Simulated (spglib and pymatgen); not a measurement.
Space group Pnma (No. 62); a = 6.804 Å, b = 4.373 Å, c = 7.577 Å, α = 90.00°, β = 90.00°, γ = 90.00°

```json
[
 {"atom": "Tm", "site": "4c", "symmetry": ".m.", "x": "0.4861", "y": "0.2500", "z": "0.1986"},
 {"atom": "Ga", "site": "4c", "symmetry": ".m.", "x": "0.1731", "y": "0.7500", "z": "0.0754"},
 {"atom": "Pt", "site": "4c", "symmetry": ".m.", "x": "0.2251", "y": "0.2500", "z": "0.9019"}
]
```

Task: Generate every atomic position in the conventional cell.

Result: 12 atoms, in fractional coordinates:

```
atom       x       y       z
----  ------  ------  ------
Tm    0.0139  0.7500  0.6986
Tm    0.4861  0.2500  0.1986
Tm    0.5139  0.7500  0.8014
Tm    0.9861  0.2500  0.3014
Ga    0.1731  0.7500  0.0754
Ga    0.3269  0.2500  0.5754
Ga    0.6731  0.7500  0.4246
Ga    0.8269  0.2500  0.9246
Pt    0.2251  0.2500  0.9019
Pt    0.2749  0.7500  0.4019
Pt    0.7251  0.2500  0.5981
Pt    0.7749  0.7500  0.0981
```

The structure is the DFT-relaxed one (GGA, GGA+U or r2SCAN) of Materials Project entry mp-1103049. By spglib and pymatgen, symprec 0.01 Å.
